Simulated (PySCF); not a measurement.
Gas-phase reaction: Si2H5 + SiCl2 = 3 SiH + 2 HCl

Energies from PySCF (xtb for GFN2), thermal terms from the rigid-rotor harmonic-oscillator model, ideal gas at 1 bar. † marks an energy on the PBE0/def2-TZVP geometry and frequencies; other levels use their own. MP2 freezes the core. 6-31G* has spherical d functions here. Open shells (unrestricted): Si2H5 (multiplicity 2), SiH (multiplicity 2, electronic degeneracy 4); the rest are closed-shell singlets. GFN2 has no spin-polarisation term. Spin-orbit splitting is ignored; it lowers the true energy and changes the entropy of SiH. B3LYP is the form with VWN-RPA correlation. Si2H5: computed as isolated molecules; such fragments, hydroxides, amides, oligomers or adducts are transient or little studied in the gas. MP2 isn't extrapolated to the basis-set limit; its ΔH°(298 K) is 836.4 kJ in def2-SVP and 889.1 kJ in def2-TZVPP. The harmonic model lacks anharmonicity and excited electronic states, which grow with temperature; levels with a mode under 35 cm⁻¹ are left out. Internal rotation in Si2H5 is treated as a harmonic vibration of one conformer, which makes the entropy rough.

```tsv
level	ΔE electronic, kJ	ΔH°(298 K), kJ	ΔS°(298 K), J/K	ΔG°(1000 K), kJ
B3LYP/6-31G*	866	841	395	447
BLYP/def2-TZVP†	843	820	395	425
GFN2-xTB	964	934	388	549
HF/def2-TZVP†	748	725	395	330
MP2/def2-SVP†	860	836	395	442
PBE0/def2-QZVP†	905	881	395	487
PBE0/def2-TZVP	911	887	395	493
r2SCAN/def2-TZVP†	942	919	395	524
ωB97M-V/def2-TZVP†	905	882	395	487
ωB97X-V/def2-TZVP†	919	896	395	502
```
ΔH° is lowest at HF/def2-TZVP† and highest at GFN2-xTB. No reference value is set beside these.
